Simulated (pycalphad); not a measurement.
Source of the numbers: pycalphad with the COST 507 light-alloy database (1999); pressure 1 atm. These are 1990s assessments: newer ones move some temperatures and phases. Phase fractions are per mole of atoms.

### Question
Compare equilibrium and Scheil-Gulliver solidification of Al-0.29Zn-6.7Sn (at.%).

### Answer
Both start at the liquidus, 625 °C. In full equilibrium the last liquid goes at 227 °C (range 398 K), and at 227 °C the alloy holds fcc + bct (Sn). With no diffusion in the solid (Scheil-Gulliver, steps of 2 K) the liquid lasts to an invariant point at 197 °C (range 428 K), where the last 0.01 of it freezes; the solid then holds fcc 0.93, bct (Sn) 0.07, hcp (Zn) under 0.01.

```tsv
last step ahead of the change, T (°C)	liquid left there	liquid composition there (at.%)	solids forming below it
625	1.00	0.29 Zn, 6.7 Sn	fcc
226	0.07	1.9 Zn, 96.2 Sn	bct (Sn) + fcc
197	0.01	13.4 Zn, 85.4 Sn	bct (Sn) + fcc + hcp (Zn)
```
Solids once formed stay as they are in this model, so peritectic reactions do not proceed; the changes are located to one step.
